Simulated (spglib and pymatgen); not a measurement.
Space group Pbam (No. 55); a = 5.996 Å, b = 11.596 Å, c = 3.629 Å, α = β = γ = 90.00°

```
atom  site  symmetry       x       y       z
----  ----  --------  ------  ------  ------
Gd      4g       ..m  0.1261  0.1505  0.0000
Re      4g       ..m  0.1320  0.4133  0.0000
B       4h       ..m  0.2861  0.3158  0.5000
B       4h       ..m  0.3621  0.4684  0.5000
B       4h       ..m  0.3867  0.0469  0.5000
B       4h       ..m  0.4771  0.1913  0.5000
```

**Question.** List the strongest reflections for Fe Kα radiation (λ = 1.93735 Å).

**Answer.** Simulated powder pattern, Fe Kα, λ = 1.93735 Å (kinematic, ideal powder, no thermal factors, no anomalous dispersion; the 30 strongest lines at most, above 1 %, up to 2θ = 90°):

| 2θ (°) | I/Imax (%) | hkl |
|---|---|---|
| 19.24 | 5.4 | (020) |
| 20.96 | 12 | (110) |
| 30.96 | 100 | (001) |
| 34.69 | 13 | (130) |
| 37.69 | 4.4 | (111) |
| 38.99 | 55 | (210) |
| 39.04 | 30 | (040) |
| 43.57 | 27 | (140) |
| 47.18 | 15 | (131) |
| 48.27 | 34 | (230) |
| 50.60 | 64 | (211) |
| 50.64 | 34 | (041) |
| 53.21 | 6.7 | (150) |
| 54.41 | 34 | (141) |
| 58.46 | 46 | (231) |
| 62.84 | 9.5 | (151) |
| 64.53 | 21 | (002) |
| 72.12 | 5.9 | (340) |
| 74.70 | 8.8 | (170) |
| 78.04 | 17 | (212) |
| 78.07 | 9.1 | (042) |
| 79.55 | 4.0 | (350) |
| 80.51 | 10.0 | (400) |
| 80.53 | 7.9 | (341) |
| 81.11 | 10 | (142) |
| 83.02 | 12 | (171) |
| 84.51 | 16 | (232) |
| 86.87 | 7.9 | (180) |
| 87.77 | 4.7 | (351) |
| 88.71 | 16 | (401) |

The structure is the DFT-relaxed one (GGA, GGA+U or r2SCAN) of Materials Project entry mp-1191130. By spglib and pymatgen, symprec 0.01 Å.
